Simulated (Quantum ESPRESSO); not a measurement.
**Li2HF (R-3m): modes at Γ and the response to a field**

Aim: the zone-centre modes of Li2HF (R-3m).

Calculated with Quantum ESPRESSO 7.5; DFT LDA, scalar-relativistic, plane waves, GBRV ultrasoft pseudopotentials.

This is a report of a sequence of runs, with most program output left out.

The structure was built from a prototype and need not be the compound's stable phase.

### 1. The starting structure

The structure is trigonal, space group R-3m (No. 166). The conventional cell has a = 2.864 Å, b = 2.864 Å, c = 14.033 Å, α = 90.00°, β = 90.00°, γ = 120.00°. Li has 3 H at 2.03 Å and 3 F at 2.03 Å nearest. F has 6 Li at 2.03 Å nearest. Nearest to H lie 6 Li at 2.03 Å. Farther neighbours and most contacts between anions are not listed.

Structure file:

```cif
data_structure
_symmetry_space_group_name_H-M 'R-3m:H'
_symmetry_Int_Tables_number 166
_cell_length_a 2.8644
_cell_length_b 2.8644
_cell_length_c 14.0327
_cell_angle_alpha 90.000
_cell_angle_beta 90.000
_cell_angle_gamma 120.000
_cell_volume 99.71
loop_
_atom_site_label
_atom_site_type_symbol
_atom_site_symmetry_multiplicity
_atom_site_Wyckoff_symbol
_atom_site_fract_x
_atom_site_fract_y
_atom_site_fract_z
_atom_site_occupancy
Li1 Li 6 c 0.66667 0.33333 0.08333 1
F1 F 3 a 0.00000 0.00000 0.00000 1
H1 H 3 b 0.33333 0.66667 0.16667 1
```

### 2. A probe with smearing

A cheap run with smearing and empty bands tells whether the crystal has a gap, which decides between fixed occupations and smearing later on.

The input, probe.in:

```
&control
   calculation = 'scf'
   prefix = 'x'
   outdir = './tmp'
   pseudo_dir = './pseudo'
   tprnfor = .true.
   tstress = .true.
   verbosity = 'high'
/
&system
   ibrav = 0
   nat = 4
   ntyp = 3
   ecutwfc = 45.0
   ecutrho = 270.0
   occupations = 'smearing'
   smearing = 'gaussian'
   degauss = 0.01
/
&electrons
   conv_thr = 1.0d-07
   mixing_beta = 0.7
   electron_maxstep = 100
/
ATOMIC_SPECIES
 Li      6.9400  Li.upf
 F      18.9984  F.upf
 H       1.0080  H.upf
CELL_PARAMETERS angstrom
     1.432201570    0.826881960    4.677550740
    -1.432201570    0.826881960    4.677550740
     0.000000000   -1.653763920    4.677550740
ATOMIC_POSITIONS crystal
 Li     0.750000000   0.750000000   0.750000000
 Li     0.250000000   0.250000000   0.250000000
 F      0.000000000   0.000000000   0.000000000
 H      0.500000000   0.500000000   0.500000000
K_POINTS automatic
 9 9 9 0 0 0
```

Run with:

```
$ OMP_NUM_THREADS=1 mpirun -n 4 pw.x -nk 4 -in probe.in > probe.out
```

Wall time 8.3 s (4 MPI ranks of Arm Neoverse V2, shared host).

This step gave:

* volume per atom: 8.309 Å³
* pressure: -5.020 GPa
* gap on the k-mesh: 4.780 eV

A gap of 4.8 eV opens on this mesh, so the crystal is taken as an insulator; the start stands at -5.0 GPa.

### 3. Relaxing the cell and atoms

Frequencies change by per cents with a per cent of volume, so the structure is first brought to rest at this level of theory.

relax.in, as its differences from probe.in of step 2:

```diff
@@ -1,3 +1,3 @@
 &control
-   calculation = 'scf'
+   calculation = 'vc-relax'
    prefix = 'x'
@@ -7,3 +7,5 @@
    tstress = .true.
-   verbosity = 'high'
+   forc_conv_thr = 2.0d-05
+   etot_conv_thr = 1.0d-07
+   nstep = 40
 /
@@ -15,10 +17,14 @@
    ecutrho = 270.0
-   occupations = 'smearing'
-   smearing = 'gaussian'
-   degauss = 0.01
+   occupations = 'fixed'
+   nbnd = 9
 /
 &electrons
-   conv_thr = 1.0d-07
+   conv_thr = 1.0d-11
    mixing_beta = 0.7
    electron_maxstep = 100
+/
+&ions
+/
+&cell
+   press_conv_thr = 0.2
 /
```

Run with:

```
$ OMP_NUM_THREADS=1 mpirun -n 4 pw.x -nk 4 -in relax.in > relax.out
```

The job ended after 77 s (4 MPI ranks; 5.1 min of CPU time).

Step by step:

```csv
step,energy less that of the first step (eV),largest force (eV/Å),pressure (GPa),volume (Å³)
1,0.0000,0.2163,-5.04,33.24
2,-0.0254,0.1604,-3.88,32.39
3,-0.0495,0.0692,-1.89,31.16
4,-0.0556,0.0210,0.23,30.08
5,-0.0557,0.0088,-0.01,30.19
6,-0.0557,0.0065,-0.02,30.20
7,-0.0558,0.0033,-0.01,30.19
8,-0.0558,0.0007,0.00,30.18
9,-0.0558,0.0006,0.00,30.18
10,-0.0558,0.0005,0.00,30.18
11,-0.0556,0.0004,-0.01,30.18
```

```csv
"conventional cell, symmetrised",before,after,change
a (Å),2.864,2.765,-3.5 %
b (Å),2.864,2.765,-3.5 %
c (Å),14.033,13.679,-2.5 %
volume (Å³/atom),8.31,7.55,-9.2 %
```

The atoms that moved most (Å, as changes of fractional coordinates times the final cell):

```csv
atom,dx,dy,dz,length
Li1,0.000,0.000,-0.014,0.014
Li2,0.000,0.000,0.014,0.014
```

The last row of the table of steps is pw.x's closing run on a basis chosen anew for the final cell, so its energy can jump.

This step gave:

| Property | Result |
| --- | --- |
| volume per atom | 7.546 Å³ |
| pressure | -0.005333 GPa |
| gap on the k-mesh | 4.927 eV |

The volume changes by -9.2 % from the cell with which this run began.

### 4. Ground state

Perturbation theory inherits every error of the wavefunctions, so the threshold is set near the limit of the arithmetic. With a gap, occupations are fixed, which also allows the response to an electric field.

The input, scf.in:

```
&control
   calculation = 'scf'
   prefix = 'x'
   outdir = './tmp'
   pseudo_dir = './pseudo'
   tprnfor = .true.
   tstress = .true.
/
&system
   ibrav = 0
   nat = 4
   ntyp = 3
   ecutwfc = 45.0
   ecutrho = 270.0
   occupations = 'fixed'
   nbnd = 9
/
&electrons
   conv_thr = 1.0d-12
   mixing_beta = 0.7
   electron_maxstep = 100
/
ATOMIC_SPECIES
 Li      6.9400  Li.upf
 F      18.9984  F.upf
 H       1.0080  H.upf
CELL_PARAMETERS angstrom
     1.382370312    0.798111872    4.559647219
    -1.382370312    0.798111872    4.559647219
     0.000000000   -1.596223744    4.559647219
ATOMIC_POSITIONS crystal
 Li     0.748959581   0.748959581   0.748959581
 Li     0.251040419   0.251040419   0.251040419
 F      0.000000000   0.000000000   0.000000000
 H      0.500000000   0.500000000   0.500000000
K_POINTS automatic
 9 9 9 0 0 0
```

Run with:

```
$ OMP_NUM_THREADS=1 mpirun -n 4 pw.x -nk 4 -in scf.in > scf.out
```

The job ended after 8 s (4 MPI ranks; 32 s of CPU time).

The cell stands at -0.0053 GPa, close enough for phonons.

### 5. Zone-centre response

At q = 0 one unit cell holds all displacements; symmetry groups them into irreducible representations that are solved one by one. The response to a field gives ε∞ and the Born charges, which polar modes need.

The input, ph.in:

```
phonons
&inputph
   prefix = 'x'
   outdir = './tmp'
   fildyn = 'g.dyn'
   tr2_ph = 1.0d-18
   epsil = .true.
/
0.000000000000 0.000000000000 0.000000000000
```

Run with:

```
$ OMP_NUM_THREADS=1 mpirun -n 4 ph.x -nk 4 -in ph.in > ph.out
```

Run time: 3.5 min. Hardware: 4 MPI ranks; 14 min of CPU time.

Read from the output:

```
miss of the charge sum rule                                       : 0.01090 e
largest acoustic frequency at the zone centre before the sum rule : -16.93 cm⁻¹
highest optical zone-centre mode (no LO-TO term)                  : 1025 cm⁻¹
lowest optical zone-centre mode                                   : 300.4 cm⁻¹
mean high-frequency dielectric constant                           : 2.913
largest Born charge in size (third of the trace)                  : 1.209 e
```

Born charge (rows field, columns displacement), before the sum rule (e), principal values of the symmetric part by kind of site:

```csv
atom,atoms with these values,low,middle,high,mean
Li1,2,0.99,0.99,1.02,1.00
F3,1,-1.39,-1.12,-1.12,-1.21
H4,1,-0.87,-0.87,-0.66,-0.80
```

In full for H4:

```
-0.87  0.00  0.00
 0.00 -0.87  0.00
 0.00  0.00 -0.66
```

High-frequency dielectric tensor:

```
3.02 0.00 0.00
0.00 3.02 0.00
0.00 0.00 2.71
```

The acoustic modes at Γ come out as far as 16.9 cm⁻¹ from zero, where they should vanish, a sizeable error of basis and grid; the Born charges miss their sum rule by 0.011 e, which is good.

### 6. Modes with the sum rule

A rigid shift of the crystal must cost nothing, but grids and finite bases break this; the acoustic sum rule is imposed before the matrix is diagonalised again. With Born charges the intensities follow, and the static dielectric tensor.

The input, dynmat.in:

```
&input
   fildyn = 'g.dyn'
   asr = 'crystal'
   fileig = 'dynmat.eig'
   lperm = .true.
/
```

Run with:

```
$ dynmat.x -in dynmat.in > dynmat.out
```

The job ended after 0.47 s (1 thread).

Numbers from this step:

```yaml
lowest_optical_zone_centre_mode: 300.7 cm⁻¹
mean_static_dielectric_constant: 9.474
```

Unit eigenvectors of the mass-weighted matrix after the sum rule; no LO-TO term. Modes at Γ, with each element's share of the kinetic energy:

```csv
mode,frequency (cm⁻¹),Li %,F %,H %
1,0.0,41,56,3
2,0.0,41,56,3
3,0.0,41,56,3
4,300.7,55,44,1
5,300.7,55,44,1
6,303.6,100,0,0
7,303.6,100,0,0
8,331.8,58,41,0
9,593.0,100,0,0
10,742.8,4,0,96
11,742.8,4,0,96
12,1024.8,1,3,97
```

Displacements in mode 5 (300.7 cm⁻¹), the largest set to 1:
```
Li1 -0.06 -1.00  0.00
Li2 -0.06 -1.00  0.00
F3   0.05  0.76  0.00
H4  -0.04 -0.60  0.00
```

Displacements in mode 12 (1024.8 cm⁻¹), the largest set to 1:
```
Li1  0.00  0.00 -0.02
Li2  0.00  0.00 -0.02
F3   0.00  0.00 -0.04
H4   0.00  0.00  1.00
```

Degenerate modes summed, no LO-TO term. Infrared lines, with heights relative to the strongest:

```csv
position (cm⁻¹),lines merged,"IR intensity, relative"
301,2,24
304,2,0.0
332,1,24
593,1,0.0
743,2,100
1025,1,23
```

Static dielectric tensor (ions relaxed, fixed cell):

```
9.41 0.00 0.00
0.00 9.41 0.00
0.00 0.00 9.61
```

The rule also moves an optical mode by 0.4 cm⁻¹.

### 7. Sum rules set otherwise: a sum rule for molecules or wires on a crystal

This rule also removes rotations, which suits molecules and not a crystal; it is tried to see the harm.

The input, dynmat.in:

```
&input
   fildyn = 'g.dyn'
   asr = 'zero-dim'
   fileig = 'dynmat.eig'
   lperm = .true.
/
```

Run with:

```
$ dynmat.x -in dynmat.in > dynmat.out
```

Elapsed: 0.47 s, on 1 thread.

The program raised no error, yet the settings are not those of a careful run.

The fault: a sum rule for molecules or wires on a crystal; 2 optical modes are projected out to zero frequency, as if they were rotations, and the static dielectric tensor is spoilt.

For a crystal the rule has to be 'simple' or 'crystal'.

Zone-centre frequencies as printed; negative means imaginary. Modes:

```csv
mode,frequency (cm⁻¹)
1,0
2,0
3,0
4,0
5,0
6,311.9
7,311.9
8,331.8
9,593
10,738.8
11,738.8
12,1025
```

### 8. Sum rules set otherwise (asr simple)

The rule can be imposed in more than one way; the choices should agree where the raw error is small.

The input, dynmat.in:

```
&input
   fildyn = 'g.dyn'
   asr = 'simple'
   fileig = 'dynmat.eig'
   lperm = .true.
/
```

Run with:

```
$ dynmat.x -in dynmat.in > dynmat.out
```

Run time: 0.47 s. Hardware: 1 thread.

Numbers from this step:

| Quantity | Value |
| --- | --- |
| lowest optical zone-centre mode | 301.0 cm⁻¹ |
| mean static dielectric constant | 9.458 |

Zone-centre frequencies as printed; negative means imaginary. Modes:

```csv
mode,frequency (cm⁻¹)
1,0
2,0
3,0
4,301
5,301
6,304.5
7,304.5
8,332.2
9,593.3
10,743.3
11,743.3
12,1025
```

Against the first rule no mode moves by more than 1.0 cm⁻¹.

### 9. The LO-TO splitting (1 0 0)

A longitudinal polar mode sets up a macroscopic field that stiffens it; the term hangs on the direction from which q goes to zero.

The input, dynmat.in:

```
&input
   fildyn = 'g.dyn'
   asr = 'crystal'
   fileig = 'dynmat.eig'
   q(1) = 1.0
   q(2) = 0.0
   q(3) = 0.0
/
```

Run with:

```
$ dynmat.x -in dynmat.in > dynmat.out
```

Elapsed: 0.47 s, on 1 thread.

Read from the output:

```
highest mode moved by the LO-TO term : 1042 cm⁻¹
```

Zone-centre frequencies as printed; negative means imaginary. Modes:

```csv
mode,frequency (cm⁻¹)
1,0
2,0
3,0
4,300.7
5,303.6
6,303.6
7,331.8
8,378.4
9,593
10,742.8
11,1025
12,1042
```

The field moves 2 modes; the highest of them now lies at 1042 cm⁻¹, where the highest that moved away lay at 743.

### 10. The LO-TO splitting (0 0 1)

The input, dynmat.in:

```
&input
   fildyn = 'g.dyn'
   asr = 'crystal'
   fileig = 'dynmat.eig'
   q(1) = 0.0
   q(2) = 0.0
   q(3) = 1.0
/
```

Run with:

```
$ dynmat.x -in dynmat.in > dynmat.out
```

It took 0.47 s on 1 thread.

Numbers from this step:

```yaml
highest_mode_moved_by_the_lo_to_term: 1163 cm⁻¹
```

Zone-centre frequencies as printed; negative means imaginary. Modes:

```csv
mode,frequency (cm⁻¹)
1,0
2,0
3,0
4,300.7
5,300.7
6,303.6
7,303.6
8,550.9
9,593
10,742.8
11,742.8
12,1163
```

The field moves 2 modes; the highest of them now lies at 1163 cm⁻¹, where the highest that moved away lay at 1025.

### 11. The LO-TO splitting (1 1 1)

The input, dynmat.in:

```
&input
   fildyn = 'g.dyn'
   asr = 'crystal'
   fileig = 'dynmat.eig'
   q(1) = 1.0
   q(2) = 1.0
   q(3) = 1.0
/
```

Run with:

```
$ dynmat.x -in dynmat.in > dynmat.out
```

Elapsed: 0.47 s, on 1 thread.

This step gave:

```yaml
highest_mode_moved_by_the_lo_to_term: 1114 cm⁻¹
```

Zone-centre frequencies as printed; negative means imaginary. Modes:

```csv
mode,frequency (cm⁻¹)
1,0
2,0
3,0
4,300.7
5,303.6
6,303.6
7,314.9
8,426.2
9,593
10,742.8
11,915.9
12,1114
```

The field moves 4 modes; the highest of them now lies at 1114 cm⁻¹, where the highest that moved away lay at 1025.

### 12. Outcome

```json
{
 "space group after relaxation": "R-3m",
 "volume per atom": "7.55 Å³",
 "gap on the k-mesh": "4.93 eV",
 "highest optical zone-centre mode (no LO-TO term)": "1025 cm⁻¹",
 "lowest optical zone-centre mode": "300.7 cm⁻¹",
 "highest mode moved by the LO-TO term": "1163 cm⁻¹",
 "mean high-frequency dielectric constant": "2.91",
 "largest Born charge in size (third of the trace)": "1.21 e",
 "mean static dielectric constant": "9.47",
 "imaginary optical modes at the zone centre (no q mesh in this session)": "none"
}
```

What this shows: At the LDA level the optical modes of Li2HF (R-3m) at the zone centre (no LO-TO term) run from 301 to 1025 cm⁻¹. Along the directions run, the highest mode that the macroscopic field moves lies at 1163 cm⁻¹. Lattice motion raises the mean dielectric constant from 2.913 to 9.474. Of the 9 optical modes, 6 are infrared active alone and 3 are Raman active alone; inversion symmetry keeps the two sets apart. These are harmonic frequencies at zero temperature: anharmonic shifts and linewidths and thermal expansion are left out. The structure is a hypothetical one, built on a prototype.

[Host names and launcher messages were left out of these logs when they were recorded.]

[Logs are printed without paths, hosts, clocks, repeated set-up lines and the standing remarks that a program may print on its own settings, such as how far it seeks lower states.]

[Hosts, paths, dates, database ids (printed as entryN), source tags and the programs' standing remarks are cut or masked in the printed files.]
